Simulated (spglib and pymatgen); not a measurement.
Simulated powder pattern, Co Kα, λ = 1.79026 Å (kinematic, ideal powder, no thermal factors, no anomalous dispersion; the 14 strongest lines at most, above 1 %, up to 2θ = 90°):

```json
[
 {"2θ (°)": "30.76", "I/Imax (%)": "15"},
 {"2θ (°)": "34.96", "I/Imax (%)": "13"},
 {"2θ (°)": "40.30", "I/Imax (%)": "11"},
 {"2θ (°)": "44.57", "I/Imax (%)": "49"},
 {"2θ (°)": "44.65", "I/Imax (%)": "100"},
 {"2θ (°)": "45.25", "I/Imax (%)": "25"},
 {"2θ (°)": "45.81", "I/Imax (%)": "19"},
 {"2θ (°)": "49.97", "I/Imax (%)": "14"},
 {"2θ (°)": "50.17", "I/Imax (%)": "12"},
 {"2θ (°)": "50.54", "I/Imax (%)": "67"},
 {"2θ (°)": "50.76", "I/Imax (%)": "33"},
 {"2θ (°)": "56.70", "I/Imax (%)": "12"},
 {"2θ (°)": "69.82", "I/Imax (%)": "16"},
 {"2θ (°)": "70.15", "I/Imax (%)": "12"}
]
```

Q: To which candidate does the pattern belong?
A) Er2Ga3Co, P6₃/mmc (No. 194), a = b = 8.6725 Å, c = 6.8780 Å, α = β = 90.00°, γ = 120.00°
B) Er2(Ga3Co)3, Cmcm (No. 63), a = 12.5306 Å, b = 7.2737 Å, c = 9.3075 Å, α = β = γ = 90.00°
C) Dy6GaCo2, Immm (No. 71), a = 9.2750 Å, b = 9.5443 Å, c = 9.9306 Å, α = β = γ = 90.00°
D) Er8Ga3Co, P6₃mc (No. 186), a = b = 9.8449 Å, c = 6.8358 Å, α = β = 90.00°, γ = 120.00°

A: B, Er2(Ga3Co)3, Cmcm (No. 63), a = 12.5306 Å, b = 7.2737 Å, c = 9.3075 Å, α = β = γ = 90.00°

Other candidates: Er2Ga3Co, DFT-relaxed, Materials Project mp-1212964; Er8Ga3Co, DFT-relaxed, Materials Project mp-862995; Dy6GaCo2, DFT-relaxed, Materials Project mp-1106164.

Coordinates from mp-866685 of the Materials Project (computed, not measured). (spglib and pymatgen; tolerance 0.01 Å.)
